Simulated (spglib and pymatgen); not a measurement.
# EuIn$_{4}$Ir in Cmcm

Space group Cmcm (No. 63); a = 4.5095 Å, b = 17.0782 Å, c = 7.4437 Å, α = 90.00°, β = 90.00°, γ = 90.00°

```csv
atom,site,symmetry,x,y,z
Eu,4c,m2m,0.0000,0.3738,0.2500
In,8f,m..,0.0000,0.1858,0.0488
In,4c,m2m,0.0000,0.5688,0.2500
In,4a,2/m..,0.0000,0.0000,0.0000
Ir,4c,m2m,0.0000,0.7248,0.2500
```

Expand the sites to the full conventional cell.

24 atoms, in fractional coordinates:

```tsv
atom	x	y	z
Eu	0.0000	0.3738	0.2500
Eu	0.0000	0.6262	0.7500
Eu	0.5000	0.1262	0.7500
Eu	0.5000	0.8738	0.2500
In	0.0000	0.1858	0.0488
In	0.0000	0.1858	0.4512
In	0.0000	0.8142	0.5488
In	0.0000	0.8142	0.9512
In	0.5000	0.3142	0.5488
In	0.5000	0.3142	0.9512
In	0.5000	0.6858	0.0488
In	0.5000	0.6858	0.4512
In	0.0000	0.4312	0.7500
In	0.0000	0.5688	0.2500
In	0.5000	0.0688	0.2500
In	0.5000	0.9312	0.7500
In	0.0000	0.0000	0.0000
In	0.0000	0.0000	0.5000
In	0.5000	0.5000	0.0000
In	0.5000	0.5000	0.5000
Ir	0.0000	0.2752	0.7500
Ir	0.0000	0.7248	0.2500
Ir	0.5000	0.2248	0.2500
Ir	0.5000	0.7752	0.7500
```

The structure is the DFT-relaxed one (GGA, GGA+U or r2SCAN) of Materials Project entry mp-1095333. By spglib and pymatgen, symprec 0.01 Å.
